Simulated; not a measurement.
Convergence study of the k-point mesh for BaMg2As2 (P3m1, 5 atoms in the cell)

```xyz
5
Lattice="4.4795 0.0000 0.0000 -2.2398 3.8794 0.0000 0.0000 0.0000 7.7467" Properties=species:S:1:pos:R:3 pbc="T T T"
Ba     0.0000     0.0000     0.0500
Mg     2.2398     1.2931     2.9225
Mg     0.0000     2.5862     4.8242
As     2.2398     1.2931     5.6145
As     0.0000     2.5862     2.1322
```

Computed with LDA (PW92), default PAW files made with PBE (plane waves).

Base settings: basis.ecutwfc = 420 eV; kpoints.mp_grid.grid = 6 6 4; hamiltonian.xc = lda; hamiltonian.pseudopotentials = {kind: paw} (the program's default PAW files); scf.occupations.method = fixed.

The second cell is the first with its lattice scaled by 0.98.

Only quantities that move along the ladder and can be compared are tabulated.

The count of work is k-points × plane waves × bands × iterations; it is no time. Core times come from one kind of shared machine, to one figure; runs under 30 s give none.

The starting cell comes from a database of computed structures (which also holds hypothetical and non-ambient phases and stackings), without a prior relaxation at this level. Its lattice was rescaled by up to half a per cent. One atom was moved a little off its site on purpose. The program's pressure includes its estimate of the finite-basis (Pulay) stress.

| kpoints.mp_grid.grid | free energy less the last step's (meV/atom) | energy of the compressed cell less the first (meV/atom) | pressure (GPa) | largest difference of a force vector from the last step's (eV/Å) | gap on the mesh (eV) | count of work / last | core time / last (rough) |
|---|---|---|---|---|---|---|---|
| 2 2 1 | 205.82 | -2.38 | -1.71 | 0.183 | 0.885 | 0.0068 | – |
| 3 3 2 | 41.71 | -7.52 | -2.19 | 0.044 | 1.253 | 0.018 | – |
| 4 4 2 | 11.46 | -8.44 | -2.28 | 0.013 | 0.982 | 0.024 | – |
| 5 5 3 | 3.46 | -8.78 | -2.31 | 0.006 | 1.101 | 0.036 | – |
| 6 6 3 | 1.30 | -8.89 | -2.32 | 0.003 | 0.995 | 0.051 | – |
| 6 6 4 | 1.21 | -8.87 | -2.31 | 0.003 | 0.996 | 0.082 | – |
| 7 7 4 | 0.48 | -8.92 | -2.32 | 0.002 | 1.053 | 0.084 | – |
| 8 8 4 | 0.21 | -8.94 | -2.32 | 0.001 | 0.998 | 0.10 | – |
| 9 9 5 | 0.08 | -8.95 | -2.32 | 0.000 | 1.032 | 0.17 | 0.4 |
| 10 10 5 | 0.04 | -8.95 | -2.32 | 0.000 | 0.998 | 0.20 | 0.3 |
| 11 11 6 | 0.02 | -8.95 | -2.32 | 0.000 | 1.021 | 0.25 | – |
| 12 12 6 | 0.01 | -8.95 | -2.32 | 0.000 | 0.998 | 0.34 | 0.5 |
| 14 14 7 | 0.00 | -8.95 | -2.32 | 0.000 | 0.999 | 0.49 | 0.9 |
| 15 15 8 | 0.00 | -8.95 | -2.32 | 0.000 | 1.011 | 0.66 | 0.7 |
| 17 17 9 | 0.00 | -8.95 | -2.32 | 0.000 | 1.008 | 0.89 | 1 |
| 18 18 9 | 0.00 | -8.95 | -2.32 | 0.000 | 0.999 | 1.0 | 1 |

Coarsest kpoints.mp_grid.grid that holds the forces within 0.005 eV/Å of the last step, with all finer ones: 6 6 3, at 0.051 of the last step's count of work; the step before is off by 0.006 eV/Å.

Coarsest kpoints.mp_grid.grid that holds the pressure within 0.2 GPa of the last step, with all finer ones: 3 3 2, at 0.018 of the last step's count of work; the step before is off by 0.61 GPa.

The energy difference between the two cells stays within 1 meV/atom of the last step's from 4 4 2 on, the total only from 7 7 4 on: much of the error is common to both cells and cancels.

The gap on the mesh jumps up and down from mesh to mesh; it is no smooth measure of convergence.

Keys are those of the program.
